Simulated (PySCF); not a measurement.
A structure optimised at PBE-D3(BJ)/def2-SVP, used in a PySCF frequency run:

```
Ge
H 1 1.5529
H 1 1.5529 2 107.59
H 1 1.5529 2 107.59 3 115.67
Zn 1 2.3784 2 111.29 3 -122.16
Br 5 2.2648 2 153.81 1 180.00
```

### Question
Write its SMILES, formula and point group.

### Answer
[GeH3][Zn][Br], BrGeH₃Zn, C3v

### Question
What are its rotational constants (standard atomic weights)?

### Answer
79.828, 0.59456, 0.59456 GHz
